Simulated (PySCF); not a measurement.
Input file for PySCF: R-M06-2X/6-31G* on C2H6O2Si (SMILES COC(=O)[SiH3]).

```python
from pyscf import gto, scf, dft, mp
from pyscf.data.elements import chemcore

mol = gto.M(
    atom='''
    C    -2.02728640    0.01085698   -0.42193154
    O    -0.64003718    0.37059643   -0.57983348
    C     0.23585771   -0.29512850    0.20070072
    O    -0.09075359   -1.14480766    0.99245066
    Si    2.06529281    0.23414779   -0.06287963
    H    -2.57226448    0.63887997   -1.12036735
    H    -2.17310770   -1.04310897   -0.65456797
    H    -2.35203655    0.19782769    0.60072685
    H     2.80556559   -0.97494309   -0.47937747
    H     2.56603578    0.71113655    1.24288367
    H     2.18273406    1.29454282   -1.08484994
    ''',
    basis='6-31g*',
    cart=True,
    charge=0, spin=0, verbose=3, max_memory=1800)
mf = dft.RKS(mol, xc='m062x')
mf.conv_tol = 1e-8
mf.max_cycle = 100
mf.kernel()
if not mf.converged:
    mf = mf.newton().run(mf.mo_coeff, mf.mo_occ)
```

Output:

```
converged SCF energy = -519.605225562334
```

Self-consistency was reached.

Cost: roughly 14 core-seconds.
